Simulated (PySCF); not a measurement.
Gas-phase reaction: 4 GeHCl + 4 Cl2 + GeF4 → 3 GeCl4 + 2 GeH2F2

Energies from PySCF, thermal terms from the rigid-rotor harmonic-oscillator model, ideal gas at 1 bar. † marks an energy on the PBE0/def2-TZVP geometry and frequencies; other levels use their own. CCSD(T) freezes the core. 6-31G* has spherical d functions here. All species are closed-shell singlets. B3LYP is the form with VWN-RPA correlation. Ge: all electrons, no relativistic terms. GeHCl, GeH2F2: computed as isolated molecules; such fragments, hydroxides, amides, oligomers or adducts are transient or little studied in the gas. CCSD(T) isn't extrapolated to the basis-set limit; its ΔH°(298 K) is -1728.7 kJ in def2-SVP and -1704.8 kJ in def2-TZVPP. The harmonic model lacks anharmonicity and excited electronic states, which grow with temperature; levels with a mode under 35 cm⁻¹ are left out.

ΔH° and ΔS° at 298 K: B3LYP/6-31G* -1509 kJ, -651 J/K; BLYP/def2-TZVP† -1378 kJ, -650 J/K; CCSD(T)/def2-SVP† -1729 kJ, -650 J/K.

Problem. With the heat capacities included, give log10 K (1 bar) at 600, 800, 1000, 1600, 2500 K from B3LYP/6-31G*, BLYP/def2-TZVP†, CCSD(T)/def2-SVP†.

Solution. 
| T (K) | B3LYP/6-31G* | BLYP/def2-TZVP† | CCSD(T)/def2-SVP† |
|---|---|---|---|
| 600 | 97.7 | 86.3 | 116.8 |
| 800 | 65.1 | 56.6 | 79.5 |
| 1000 | 45.7 | 38.9 | 57.2 |
| 1600 | 16.8 | 12.7 | 24.1 |
| 2500 | -0.1 | -2.7 | 4.6 |
